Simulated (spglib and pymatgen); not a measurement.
Space group Pnma (No. 62); a = 9.3807 Å, b = 7.4962 Å, c = 13.2783 Å, α = β = γ = 90.00°

```json
[
 {"atom": "K", "site": "4c", "symmetry": ".m.", "x": "0.4774", "y": "0.2500", "z": "0.3250"},
 {"atom": "K", "site": "4c", "symmetry": ".m.", "x": "0.1163", "y": "0.2500", "z": "0.5668"},
 {"atom": "Co", "site": "4c", "symmetry": ".m.", "x": "0.2194", "y": "0.2500", "z": "0.9274"},
 {"atom": "Br", "site": "8d", "symmetry": "1", "x": "0.1757", "y": "0.0049", "z": "0.3491"},
 {"atom": "Br", "site": "4c", "symmetry": ".m.", "x": "0.0338", "y": "0.7500", "z": "0.0811"},
 {"atom": "Br", "site": "4c", "symmetry": ".m.", "x": "0.3095", "y": "0.2500", "z": "0.0964"}
]
```

The cell is strained by -2 % along [111]; perpendicular directions and fractional coordinates are kept.

Problem. Give the symmetry of the changed crystal and its independent sites.

Solution. Triclinic, point group -1 (order 2, from 8), Pearson symbol aP28. (No energy is implied.) Sites in one of the equivalent settings:

Space group P-1 (No. 2); a = 7.4702 Å, b = 9.3296 Å, c = 13.1329 Å, α = 90.90°, β = 90.71°, γ = 90.50°

```
atom  site  symmetry       x       y       z
----  ----  --------  ------  ------  ------
K       2i         1  0.2500  0.9774  0.1750
K       2i         1  0.2500  0.4774  0.3250
K       2i         1  0.7500  0.3837  0.0668
K       2i         1  0.2500  0.1163  0.5668
Co      2i         1  0.7500  0.2806  0.4273
Co      2i         1  0.2500  0.2194  0.9273
Br      2i         1  0.0049  0.1757  0.3491
Br      2i         1  0.0049  0.6757  0.1509
Br      2i         1  0.4951  0.6757  0.1509
Br      2i         1  0.4951  0.1757  0.3491
Br      2i         1  0.2500  0.4662  0.5811
Br      2i         1  0.7500  0.0338  0.0811
Br      2i         1  0.2500  0.3095  0.0964
Br      2i         1  0.2500  0.8095  0.4036
```

The structure is the DFT-relaxed one (GGA, GGA+U or r2SCAN) of Materials Project entry mp-1212556. (spglib and pymatgen; tolerance 0.01 Å.)
